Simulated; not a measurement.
# The potential step between two gates: 2H-YI2 bilayer, 2H (AA')

Two oppositely charged gates put a neutral stack in a displacement field D. The voltage between them is D/ε₀ times an electrical distance, shorter than the real one because the stack screens.

How it was computed: unnamed code, plane waves with PAW datasets (the program's set soft_2), PBEsol-D3(BJ); isolated slab, charged sheets 4 Å from the outer atoms behind model barriers, atoms held. Voltages count from the uncharged case.

| run | D/ε₀ (V/nm) | step in an electron's potential, upper less lower gate (eV) |
| --- | --- | --- |
| run 1 | 0.000 | 0.000 |
| run 2 | 0.543 | 0.339 |
| run 3 | 1.086 | 0.678 |
| run 4 | 2.171 | 1.356 |
| run 5 | 4.343 | ? |

Q: Estimate the withheld value from the rows shown.

A least-squares line through the 4 rows shown has slope 0.6246 and intercept −0.0001; no row lies more than 0.001 eV off it. The size of the slope, 0.625 nm, is the electrical distance; the sheets are 1.920 nm apart, and screening reaches beyond the outer atoms. At 4.343 it gives 0.6246 × 4.343 + (−0.0001) = 2.713 eV, beyond the rows fitted. Rounding and scatter of the rows alone allow about ±0.003 eV there.

The run itself gives 2.711 eV: a miss of −0.002 eV, or 0.1 % of the value. Screening stays linear to within 1 % over this range.

Caveats: The gates are model sheets, not atoms. Spin-orbit coupling is left out, which changes the bands of elements this heavy.

Measured cost of this study's runs, whether or not they are used above (PBEsol-D3(BJ), spin-polarised, YI2, 6 atoms, cutoff 420 eV), all on 8 threads of Arm Neoverse V2, shared host:

| run | k-mesh | runs | wall time |
| --- | --- | --- | --- |
| cell relaxation | 12×12×1 | 1 | 1.8 min |
| SCF, bands and DOS | 24×24×1 | 3 | 3 to 3.4 min each |
| SCF and bands | 24×24×1 | 2 | 3 to 3.2 min each |
